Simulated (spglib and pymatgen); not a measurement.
A powder of Tb(BRh)4 is tetragonal.

Simulated powder pattern, Mo Kα, λ = 0.71073 Å (kinematic, ideal powder, no thermal factors, no anomalous dispersion; the 18 strongest lines at most, above 1 %, up to 2θ = 45°):

```
2θ (°)  I/Imax (%)
------  ----------
10.79           20
13.32           40
15.36           23
16.23           73
17.95          100
18.10           72
18.81           12
20.32           34
21.67           13
24.32           17
28.28           25
28.38           21
30.83           20
31.01           33
31.60           16
35.03           16
35.98           16
42.39           16
```

**Question.** Assign Miller indices and find the cell.

**Answer.** Centring P, a = 5.348 Å, b = 5.348 Å, c = 7.476 Å, α = 90.00°, β = 90.00°, γ = 90.00°. Lines: 10.79° (110), 13.32° (102), 15.36° (112), 16.23° (201), 17.95° (211), 18.10° (103), 18.81° (202), 20.32° (212), 21.67° (220), 24.32° (222), 28.28° (321), 28.38° (303), 30.83° (400), 31.01° (224), 31.60° (205), 35.03° (421), 35.98° (413), 42.39° (433)+(503). The structure behind the pattern has space group P4₂/nmc, origin choice 1 (No. 137); the lines alone need not fix it.

Coordinates from mp-1178967 of the Materials Project (computed, not measured). Analysis: spglib and pymatgen, 0.01 Å.
